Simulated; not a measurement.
Planning a run of the program on In2O3 (R-3c). The input:

```yaml
crystal:
  lattice:
    - [2.7435, 1.5839604635, 4.8366666667]
    - [-2.7435, 1.5839604635, 4.8366666667]
    - [0.0, -3.167920927, 4.8366666667]
  atoms:
    - { symbol: In, position: [0.35731, 0.35731, 0.35731] }
    - { symbol: In, position: [0.14269, 0.14269, 0.14269] }
    - { symbol: In, position: [0.64269, 0.64269, 0.64269] }
    - { symbol: In, position: [0.85731, 0.85731, 0.85731] }
    - { symbol: O, position: [0.548, 0.952, 0.25] }
    - { symbol: O, position: [0.25, 0.548, 0.952] }
    - { symbol: O, position: [0.952, 0.25, 0.548] }
    - { symbol: O, position: [0.452, 0.048, 0.75] }
    - { symbol: O, position: [0.75, 0.452, 0.048] }
    - { symbol: O, position: [0.048, 0.75, 0.452] }
kpoints:
  mp_grid: { grid: [10, 10, 10] }
hamiltonian:
  xc: lda
  pseudopotentials: { kind: paw, paw: { folder: soft_1 }, xc_functional: pbe }
scf:
  occupations: { method: fixed }
gw:
  n_empty_bands: 86
  ecut_chi: 110
  qp_bands: [v1, c1]
  qp_kpoints: []
  bse:
    transition_bands: [v4, c2]
    qp_source: scissors
    spin: singlet
    broadening: 0.05
    e_max: 5
    de: 0.05
    n_excitons: 8
    scissors: 1.208
```

```sh
dft run input.yaml --threads 3 --pin off --max-ram 92160MiB --backend cuda --events-out ev --progress --plain --runs-dir out --devices 1 --max-vram 13GiB
```

Q: How long will it take on 1 × NVIDIA H100 80GB HBM3 (shared by 6 runs) with 3 threads of AMD EPYC 7R13 (Zen 3), shared host, and how much memory?

It took 9.7 min; on shared hardware allow 4.8 min to 19 min. Peak host memory was 6.6 GiB. The sizes that set the cost: 2453 plane waves a state, 116 irreducible k points, 130 bands summed, 333 plane waves in the screening, 8000 rows in the electron-hole matrix and 8 SCF cycles.

The kernel grows as the square of the matrix size, and full diagonalisation as its cube.

[Paths, hosts, dates, memory and timing lines, banners, echoed tables and standing remarks are left out of the program output.]

[Logs are printed without paths, hosts, clocks, repeated set-up lines and the standing remarks that a program may print on its own settings, such as how far it seeks lower states.]

[Runs of the session that timed out or met a known fault of the program may be left out.]

[Cells called generated may have been cut or substituted from an entry of the Crystallography Open Database or the Materials Project.]

[Hosts, paths, dates, database ids (printed as entryN), source tags and the programs' standing remarks are cut or masked in the printed files.]
